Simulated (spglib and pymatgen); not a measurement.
**EuAgP: one structure**

EuAgP: hexagonal, a = 4.3748 Å, b = 4.3748 Å, c = 8.0456 Å, α = 90.00°, β = 90.00°, γ = 120.00°.

Question: Compute d for (2 -1 0) and (121) and their interplanar angle.

Answer: d(2 -1 0) = 2.187 Å, d(121) = 1.410 Å, angle between normals 71.2°; both lie in the zone [-1 -2 5].

Question: Compute d for (122) and (-2 1 2) and their interplanar angle.

Answer: d(122) = 1.349 Å, d(-2 1 2) = 1.922 Å, angle between normals 96.4°; both lie in the zone [2 -6 5].

Question: Give the spacings of the planes (-2 3 0) and (-1 0 2) and the angle between them.

Answer: d(-2 3 0) = 1.432 Å, d(-1 0 2) = 2.758 Å, angle between normals 82.1°; both lie in the zone [643].

Coordinates from mp-20482 of the Materials Project (computed, not measured). Worked out with spglib and pymatgen to 0.01 Å.
